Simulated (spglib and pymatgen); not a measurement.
Simulated powder pattern, Fe Kα, λ = 1.93735 Å (kinematic, ideal powder, no thermal factors, no anomalous dispersion; the 14 strongest lines at most, above 1 %, up to 2θ = 90°):

| 2θ (°) | I/Imax (%) |
|---|---|
| 16.17 | 42 |
| 31.22 | 16 |
| 32.68 | 71 |
| 33.01 | 37 |
| 34.99 | 100 |
| 38.01 | 71 |
| 41.62 | 13 |
| 50.21 | 22 |
| 54.62 | 53 |
| 55.06 | 17 |
| 65.32 | 31 |
| 65.71 | 14 |
| 66.53 | 15 |
| 68.48 | 12 |

**Question.** To which candidate does the pattern belong?
A. CsTe7Mo6, R-3, hexagonal axes (No. 148), a = b = 10.4876 Å, c = 25.5469 Å, α = β = 90.00°, γ = 120.00°
B. Cs3Mo2I9, P6₃/mmc (No. 194), a = b = 8.4449 Å, c = 20.4587 Å, α = β = 90.00°, γ = 120.00°
C. CsSnI3, Pnma (No. 62), a = 10.5977 Å, b = 4.7828 Å, c = 17.9646 Å, α = β = γ = 90.00°
D. CsFeI4, P2₁/c (No. 14), a = 7.3778 Å, b = 18.6103 Å, c = 8.4631 Å, α = γ = 90.00°, β = 107.73°

**Answer.** B, Cs3Mo2I9, P6₃/mmc (No. 194), a = b = 8.4449 Å, c = 20.4587 Å, α = β = 90.00°, γ = 120.00°

Other candidates: CsFeI4, DFT-relaxed, Materials Project mp-568620; CsSnI3, DFT-relaxed, Materials Project mp-27381; CsTe7Mo6, DFT-relaxed, Materials Project mp-18193.

Coordinates from mp-571531 of the Materials Project (computed, not measured). Worked out with spglib and pymatgen to 0.01 Å.
